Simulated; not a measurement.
# 2H-HfI2 monolayer in a perpendicular field, part 2 of 2

What dipole does a perpendicular field induce in the 2H-HfI2 monolayer, and does the gap follow? A positive field points along +c.

Plane-wave DFT, PBE-D3(BJ), built-in PAW.

So far. Step 2 (Relaxing the slab): The lattice constant a goes from 4.049 to 3.720 Å.

## Step 3: Single point, field 0

A sawtooth potential applies the field, turning back in the middle of the vacuum. With the dipole correction the typed value is the field outside the slab. The induced dipole is small, so the SCF threshold is tight.

The cell differs from the one that the last finished run ended in (c 38.988 → 21.903 Å).

The input, input.yaml:

```yaml
crystal:
  lattice:
    - [3.7196088812, 0.0, 0.0]
    - [-1.8598044406, 3.2212757833, 0.0]
    - [0.0, 0.0, 21.9032583011]
  atoms:
    - { symbol: I, position: [0.3333333333, 0.6666666667, 0.4108977704] }
    - { symbol: Hf, position: [0.0, 0.0, 0.5] }
    - { symbol: I, position: [0.3333333333, 0.6666666667, 0.5891022296] }
kpoints:
  mp_grid: { grid: [12, 12, 1] }
  band_path:
    path: [[0, 0, 0], [0.5, 0, 0], [0.33333333, 0.33333333, 0], [0, 0, 0]]
    npoints: 16
hamiltonian:
  xc: pbe
  dispersion: d3bj
scf:
  occupations: { method: fermi_dirac, width: 0.02585 }
  convergence: { dr2_threshold: 1.0e-10 }
efield:
  axis: 3
  dipole_correction: true
  ramp_position: 0.97
  ramp_width: 0.06
  amplitude: 0
output:
  dos: { projected: true, e_range: [-6, 5] }
  write_potential: true
  write_density: true
  volumetric_format: npy
  elf: true
```

The run is started by

```
dft run input.yaml --threads 2 --pin off --max-ram 3072MiB --backend cpu --events-out ev --progress --plain --runs-dir out
```

Numbers of over 12 decimals in the logs are rounded to 6 here.

Output:

```text
[...]
Crystal: 3 atoms, lattice volume = 262.442 Å³
Basis set: ecut = 420 eV, 5149 PW (Γ)
Bands: 36, of which v1, the nominal top of the filled ones, is band 30 counted from 1 (29 counted from 0)
Symmetry: 6 space group operations
k-points: 19 of 144 (time reversal used)
[...]
SCF iter   1: F=—  HF=-30750.072644 eV  |F-HF|=—  |Δ(HF+E_count)|=         —  Δρ=2.68e-3  dr2=1.94e-2  ethr=1.77e-3  p=0.000 e·Å  D=1.09e-13 V/Å  ΔV_dip=-0.00 eV  dr2_dipole=8.55e-8  V_vac-E_F(+/−)=3.00/3.00 eV  ⟨swp⟩=10.9  Hψ=3454  notcnv=0
efield: sawtooth ramp at fractional position 0.9700 (set: `efield.ramp_position`, or a place that a band, a saddle search or an elastic batch's reference lends), width 0.0600; the density the first Hamiltonian is built on has a dipole p = 0.000 e·Å; the dipole correction subtracts the counter field D = 1.09e-13 V/Å, which shifts the + side's vacuum level by -0.00 eV against the − side's; the planar-averaged density in the ramp window peaks in size at 1.3e-5 e/Å³
[...]
SCF iter   2: F=—  HF=-30750.074968 eV  |F-HF|=—  |Δ(HF+E_count)|=   2.32e-3  Δρ=1.20e-3  dr2=3.98e-3  ethr=3.23e-5  p=-0.000 e·Å  D=-7.95e-5 V/Å  ΔV_dip=0.00 eV  dr2_dipole=3.42e-7  V_vac-E_F(+/−)=2.93/2.93 eV  ⟨swp⟩=2.8  Hψ=1345  notcnv=0  defer=20
[...]
SCF iter  11: F=-30750.076939 eV  HF=-30750.076939 eV  |F-HF|=2.91e-11  |Δ(HF+E_count)|=  7.64e-10  Δρ=8.06e-8  dr2=1.46e-11  ethr=1.00e-12  p=-0.000 e·Å  D=-9.40e-8 V/Å  ΔV_dip=0.00 eV  dr2_dipole=2.84e-13  V_vac-E_F(+/−)=2.84/2.84 eV  ⟨swp⟩=11.2  Hψ=2253  notcnv=0
SCF 1 converged in 11 iterations: F = -30750.076939 eV  dr2 = 1.46e-11
[...]
NSCF: frozen V_eff on 49 k-points
efield: sawtooth ramp at fractional position 0.9700 (kept from the solve that this one continues, or follows in the run), width 0.0600; the density the first Hamiltonian is built on has a dipole p = -0.000 e·Å; the dipole correction subtracts the counter field D = -9.40e-8 V/Å, which shifts the + side's vacuum level by +0.00 eV against the − side's; the planar-averaged density in the ramp window peaks in size at 1.2e-5 e/Å³
[...]
SCF converged after 11 iterations
Free energy (F): -30750.076939 eV
[...]
Internal energy: -30750.076939 eV  (E = F + TS)
E sigma→0 (E₀):  -30750.076939 eV
Entropy (-TS):   -0.000000 eV (-0.000 meV/atom)
Fermi energy:    2.615193 eV
Dipole field:    D = 0.000001 V/Å  (p = 0.000001 e·Å, saw-weighted, corrected)
Work function:   Φ+ = 2.8373 eV   Φ− = 2.8373 eV
Levels:          The Fermi level and band energies are counted from a zero that moves with the ramp; work functions are not
[...]
--- Band table (eV; the first three rows and the last of 19) ---
  k-point 0: bands = [... 26 lower, -0.7176, -0.3398, -0.3398, 1.5237, 3.6276, 3.6276, 3.8907, 3.8907, ... 2 higher]
  k-point 1: bands = [... 26 lower, -0.7304, -0.6556, -0.4709, 1.5556, 3.4113, 3.6425, 3.8253, 4.0299, ... 2 higher]
  k-point 2: bands = [... 26 lower, -1.3776, -0.7871, -0.7756, 1.5572, 3.1328, 3.7384, 3.8179, 4.3480, ... 2 higher]
  k-point 18: bands = [... 26 lower, -2.9883, -2.8880, -1.8977, 2.2508, 3.8737, 3.9430, 4.8197, 4.9962, ... 2 higher]
```

Wall time 5.2 s (2 threads of AMD EPYC 9R45, shared host); peak memory 0.69 GiB.

Numbers from this step:

```
dipole along the normal            : 7.71e-7 e·Å
gap along the path                 : 0.7443 eV
smallest direct gap along the path : 1.441 eV
ionisation energy, upper face      : 3.202 eV
electron affinity, upper face      : 2.457 eV
gap, the smaller of path and mesh  : 0.7443 eV
```

Running mean over a fixed 2.8 Å (it still follows the layers) of the planar mean; the ramp of the sawtooth is left out. The electron's electrostatic potential energy less the Fermi level by z:

```csv
z (Å),electron's electrostatic potential energy less the Fermi level (eV)
2.92,2.84
3.36,2.84
3.80,2.84
4.23,2.84
4.67,2.84
5.11,2.83
5.55,2.82
5.99,2.77
6.42,2.59
6.86,1.97
7.30,0.793
7.74,-0.393
8.18,-1.69
8.62,-2.94
9.05,-4.24
9.49,-5.80
9.93,-6.80
10.37,-7.21
10.81,-7.21
11.10,-7.21
11.54,-7.21
11.97,-6.80
12.41,-5.80
12.85,-4.24
13.29,-2.94
13.73,-1.69
14.16,-0.393
14.60,0.793
15.04,1.97
15.48,2.59
15.92,2.77
16.35,2.82
16.79,2.83
17.23,2.84
17.67,2.84
18.11,2.84
18.54,2.84
18.98,2.84
```

The density of states has structure finer than the step of the table below, so its rows give means over 0.25 eV, whole bins alone (the curve runs from -6 to 2.02 eV). Peaks (eV: height): -5.670: 6.56, -4.840: 6.46, -4.570: 7.62, -1.070: 9.20, 0.420: 3.79, 1.200: 13.0, 1.530: 6.67.

Density of states against energy, zero at the Fermi level of the run, which the smearing sets inside the gap; means over each step:

```csv
energy (eV),density of states (states/eV a cell)
-5.75,4.57
-5.50,2.29
-5.25,1.91
-5.00,2.45
-4.75,3.57
-4.50,5.80
-4.25,3.37
-4.00,2.74
-3.75,2.93
-3.50,2.34
-3.25,1.06
-3.00,0.285
-2.75,0
-2.50,0
-2.25,0
-2.00,0
-1.75,0
-1.50,1.43
-1.25,2.38
-1.00,2.94
-0.75,0.678
-0.50,0.343
-0.25,0.00199
0.00,0
0.25,0
0.50,2.41
0.75,1.55
1.00,2.23
1.25,5.70
1.50,5.79
1.75,3.32
```

Projected DOS per atom over height of the atomic layer and energy from the Fermi level. Layers: I Hf I from below.

Ten even steps from '0' (0.00 states/eV) to '9' (3.90 states/eV), each cell a mean:
```
040
191
060
020
010
000
000
010
060
030
000
000
000
000
101
202
303
515
414
202
202
414
```
Columns: height of the atomic layer (Å) from 9 to 12.9; rows upwards: energy from the Fermi level (eV) from -5.96 to 1.96.

The electronic bands at the labelled points (eV, zero at the Fermi level of the run, which the smearing sets inside the gap):

```csv
point,band 27,band 28,band 29,band 30,band 31,band 32,band 33,band 34
Γ,-3.33,-2.96,-2.96,-1.09,1.01,1.01,1.28,1.28
halfway,-4.50,-3.77,-3.47,-1.24,0.58,1.33,1.38,2.05
M,-4.52,-4.35,-3.68,-1.61,1.11,1.70,2.41,2.47
halfway,-4.98,-4.83,-4.50,-0.99,1.59,1.62,2.23,2.40
K,-5.60,-5.50,-4.51,-0.36,1.26,1.33,2.20,2.38
halfway,-4.77,-4.01,-3.97,-1.07,0.41,1.41,1.70,2.21
Γ,-3.33,-2.96,-2.96,-1.09,1.01,1.01,1.28,1.28
```

Valence density in the ca plane at fractional y = 0.667, with atoms of I within 0.2 Å of it. It is the smooth field of the valence electrons, not physical close to the nuclei.

Values in units of 1e0 e/Å³, 6 rows by 16 columns, each cell a mean:
```
0.0 0.0 0.0 0.0 0.0 0.0 0.1 0.1 0.2 0.3 0.1 0.1 0.0 0.0 0.0 0.0
0.0 0.0 0.0 0.0 0.0 0.0 0.1 0.2 0.2 0.3 0.2 0.2 0.0 0.0 0.0 0.0
0.0 0.0 0.0 0.0 0.0 0.0 0.6 1.3 0.3 0.2 0.8 1.2 0.1 0.0 0.0 0.0
0.0 0.0 0.0 0.0 0.0 0.1 3.0 9.3 0.4 0.2 4.6 7.8 0.3 0.0 0.0 0.0
0.0 0.0 0.0 0.0 0.0 0.1 2.1 6.3 0.4 0.2 3.2 5.3 0.2 0.0 0.0 0.0
0.0 0.0 0.0 0.0 0.0 0.0 0.3 0.6 0.2 0.2 0.5 0.5 0.1 0.0 0.0 0.0
```
Columns run along c (16.0 Å, from fractional 0.09 to 0.82 of the cell), rows up along a (3.7 Å). Atoms in or near the plane, at fractional coordinates: I at (0.41, 0.33), I at (0.59, 0.33).

ELF in the ca plane at fractional y = 0.667, with atoms of I within 0.2 Å of it. It is the smooth field of the valence electrons, not physical close to the nuclei.

Values, 6 rows by 16 columns, each cell a mean:
```
0.00 0.00 0.00 0.00 0.00 0.04 0.18 0.27 0.14 0.18 0.22 0.24 0.08 0.01 0.00 0.00
0.00 0.00 0.00 0.00 0.01 0.10 0.36 0.44 0.18 0.17 0.36 0.43 0.20 0.02 0.00 0.00
0.00 0.00 0.00 0.00 0.05 0.47 0.71 0.60 0.42 0.25 0.62 0.65 0.65 0.15 0.01 0.00
0.00 0.00 0.00 0.00 0.11 0.64 0.59 0.34 0.47 0.31 0.44 0.43 0.75 0.27 0.01 0.00
0.00 0.00 0.00 0.00 0.10 0.61 0.63 0.40 0.47 0.31 0.49 0.47 0.74 0.25 0.01 0.00
0.00 0.00 0.00 0.00 0.03 0.36 0.69 0.65 0.35 0.21 0.62 0.68 0.54 0.10 0.00 0.00
```
Columns run along c (16.0 Å, from fractional 0.09 to 0.82 of the cell), rows up along a (3.7 Å). Atoms in or near the plane, at fractional coordinates: I at (0.41, 0.33), I at (0.59, 0.33).

Electrostatic potential energy in the ca plane at fractional y = 0.667, with atoms of I within 0.2 Å of it. With pseudopotentials it is smooth inside the atoms' cores, unlike the true potential.

Ten even steps from '0' (-17 eV) to '9' (5 eV), each cell a mean:
```
99999999999999999998887654578888999999999999
99999999999999999999987643578899999999999999
99999999999999999988887655678888899999999999
99999999999999999753357776776434689999999999
99999999999999998400004788862000269999999999
99999999999999997118711788840485048999999999
99999999999999996049931688840798038999999999
99999999999999997116602788850374048999999999
99999999999999998500015788773000279999999999
99999999999999999864567766777545789999999999
```
Columns run along c (16.0 Å, from fractional 0.09 to 0.82 of the cell; values clipped at the 3rd and 97th percentile), rows up along a (3.7 Å). Atoms in or near the plane, at fractional coordinates: I at (0.41, 0.33), I at (0.59, 0.33).

The gap is 0.74 eV, with the valence edge 3.20 eV and the conduction edge 2.46 eV under the upper vacuum level. Spin-orbit coupling, left out in this run, matters for the bands of elements this heavy.

## Step 4: Single point, field 0.1 V/Å

Changes to input.yaml since step 3:

```diff
@@ -25,5 +25,4 @@
   ramp_width: 0.06
-  amplitude: 0
+  amplitude: 0.1
 output:
-  dos: { projected: true, e_range: [-6, 5] }
   write_potential: true
@@ -31,2 +30 @@
   volumetric_format: npy
-  elf: true
```

Output:

```text
[...]
Crystal: 3 atoms, lattice volume = 262.442 Å³
Basis set: ecut = 420 eV, 5149 PW (Γ)
Bands: 36, of which v1, the nominal top of the filled ones, is band 30 counted from 1 (29 counted from 0)
Symmetry: 6 space group operations
k-points: 19 of 144 (time reversal used)
[...]
k-point 0: bands = [... 26 lower, -0.7188, -0.3402, -0.3402, 1.5227, 3.6267, 3.6267, 3.8899, 3.8899, ... 2 higher]
  k-point 1: bands = [... 26 lower, -0.7319, -0.6560, -0.4712, 1.5546, 3.4095, 3.6417, 3.8237, 4.0291, ... 2 higher]
  k-point 2: bands = [... 26 lower, -1.3782, -0.7964, -0.7680, 1.5563, 3.1310, 3.7376, 3.8163, 4.3472, ... 2 higher]
  k-point 18: bands = [... 26 lower, -2.9888, -2.8891, -1.8981, 2.2500, 3.8728, 3.9421, 4.8187, 4.9950, ... 2 higher]
[key lines of the parts left out:]
SCF converged after 12 iterations
Free energy (F): -30750.079018 eV
Fermi energy:    2.613991 eV
Dipole field:    D = 0.028678 V/Å  (p = 0.041593 e·Å, saw-weighted, corrected)
```

It took 5.5 s on 2 threads; peak memory 0.61 GiB; 11 s of CPU time.

The dipole is 0.0416 e·Å, and the gap 0.744 eV.

## Step 5: Atoms held, field -0.1 V/Å

Changes to input.yaml since step 4:

```diff
@@ -25,3 +25,3 @@
   ramp_width: 0.06
-  amplitude: 0.1
+  amplitude: -0.1
 output:
```

Output:

```text
[...]
Crystal: 3 atoms, lattice volume = 262.442 Å³
Basis set: ecut = 420 eV, 5149 PW (Γ)
Bands: 36, of which v1, the nominal top of the filled ones, is band 30 counted from 1 (29 counted from 0)
Symmetry: 6 space group operations
k-points: 19 of 144 (time reversal used)
[...]
k-point 0: bands = [... 26 lower, -0.7188, -0.3402, -0.3402, 1.5227, 3.6267, 3.6267, 3.8899, 3.8899, ... 2 higher]
  k-point 1: bands = [... 26 lower, -0.7319, -0.6560, -0.4712, 1.5546, 3.4095, 3.6417, 3.8237, 4.0291, ... 2 higher]
  k-point 2: bands = [... 26 lower, -1.3782, -0.7964, -0.7680, 1.5563, 3.1310, 3.7376, 3.8163, 4.3472, ... 2 higher]
  k-point 18: bands = [... 26 lower, -2.9888, -2.8891, -1.8981, 2.2500, 3.8728, 3.9421, 4.8187, 4.9950, ... 2 higher]
[key lines of the parts left out:]
SCF converged after 12 iterations
Free energy (F): -30750.079018 eV
Fermi energy:    2.613991 eV
Dipole field:    D = -0.028678 V/Å  (p = -0.041593 e·Å, saw-weighted, corrected)
```

Wall time 5.6 s (2 threads); peak memory 0.6 GiB; 11 s of CPU time.

The dipole is -0.0416 e·Å, and the gap 0.744 eV.

## Step 6: Response, atoms held

This step: plane-wave DFT, PBE-D3(BJ), built-in PAW; response to a field along the normal, atoms held.

The dipoles give the slope, and the difference of two potentials shows where the field is screened.

Numbers from this step:

```
equivalent conductor thickness p/(ε₀AE) : 6.281 Å
distance between the outer atoms        : 3.903 Å
```

The dipole of the cell by applied field:

```csv
applied field (V/Å),dipole of the cell (e·Å)
-0.1000,-0.0416
0.0000,7.7e-7
0.1000,0.0416
```

Local field over the applied field, running mean. From the potentials at -0.1 and 0.1 V/Å; running mean over 2.5 Å. The local field over applied field by z:

z (Å), local field over applied field and a bar:
```
      4.5      0.996 ##############################
      5.0      0.990 ##############################
      5.5      0.975 #############################
      6.0      0.942 ############################
      6.5      0.868 ##########################
      7.0      0.740 ######################
      7.5      0.576 ################
      8.0      0.401 ###########
      8.5      0.241 ######
      9.0      0.129 ##
      9.5      0.080 
     10.0      0.071 
     10.5      0.082 
     11.0      0.087 #
     11.5      0.079 
     12.0      0.071 
     12.5      0.086 
     13.0      0.145 ##
     13.5      0.269 ######
     14.0      0.435 ############
     14.5      0.609 #################
     15.0      0.769 #######################
     15.5      0.887 ##########################
     16.0      0.950 ############################
     16.5      0.979 #############################
     17.0      0.991 ##############################
     17.5      0.996 ##############################
```

Electrons, planar mean, per unit field. Table of induced electron density by z:

z (Å), induced electron density (e/Å³ per V/Å) and a bar from the least value:
```
     4.09    0.00001 ###############
     4.53    0.00002 ###############
     4.82    0.00004 ###############
     5.26    0.00008 ###############
     5.55    0.00013 ################
     5.99    0.00028 ################
     6.28    0.00046 #################
     6.72    0.00097 ###################
     7.01    0.00155 ######################
     7.45    0.00276 ###########################
     7.74    0.00338 ##############################
     8.18    0.00252 ##########################
     8.47    0.00123 ####################
     8.91    0.00108 ####################
     9.35   -0.00001 ###############
     9.64   -0.00022 ##############
    10.08   -0.00087 ###########
    10.37   -0.00018 ##############
    10.81    0.00016 ################
    11.10   -0.00016 ##############
    11.54    0.00018 ################
    11.83    0.00087 ###################
    12.27    0.00022 ################
    12.56    0.00001 ###############
    13.00   -0.00108 ##########
    13.43   -0.00123 ##########
    13.73   -0.00252 ####
    14.16   -0.00338 
    14.46   -0.00276 ###
    14.89   -0.00155 ########
    15.19   -0.00097 ###########
    15.62   -0.00046 #############
    15.92   -0.00028 ##############
    16.35   -0.00013 ##############
    16.65   -0.00008 ###############
    17.08   -0.00004 ###############
    17.38   -0.00002 ###############
    17.81   -0.00001 ###############
```

The smaller of the gaps on the path and on the k-mesh, counted as 0 under 0.03 eV. The gap stays at 0.744 eV for applied field from -0.1 to 0.1 V/Å.

By hand: between -0.1 and 0.1 V/Å the dipole changes by 0.08319 e·Å, a slope of 0.4159 e·Å²/V. A perfect conductor of thickness t has p = ε₀AEt, so t = 180.95 × 0.4159 / 11.982 = 6.28 Å (e/ε₀ = 180.95 V·Å, A in Å²).

The induced dipole is that of a conductor 6.28 Å thick.

## Step 7: Outcome

```yaml
gap_without_field: 0.744 eV
ionisation_energy_upper_face: 3.20 eV
electron_affinity_upper_face: 2.46 eV
equivalent_conductor_thickness_atoms_held: 6.28 Å
```

What this shows: The induced dipole equals that of a perfect conductor 6.28 Å thick, while the outer atoms lie 3.90 Å apart; an out-of-plane ε follows only once a thickness t is chosen, by 1 − 1/ε = 6.28 Å / t. The gap stays within 0.01 eV of 0.74 eV over the fields run, up to 0.1 V/Å in size. Semilocal functionals give gaps that are too small, and excitons are not included. Spin-orbit coupling is left out, which matters for the bands of elements this heavy.

[Logs are printed without paths, hosts, clocks, repeated set-up lines and the standing remarks that a program may print on its own settings, such as how far it seeks lower states.]

[Hosts, paths, dates, database ids (printed as entryN), source tags and the programs' standing remarks are cut or masked in the printed files.]

[Maps of the electrostatic potential energy from the program leave out the sawtooth potential of an applied field or a dipole correction, so their vacuum need not be flat; planar profiles and work functions include it.]

[The density of states shown here was stored with 400 of the rows of the run's finer table, so its peaks can read low, often by over a quarter, or be missed, and its means over a window can be off by a tenth or more.]
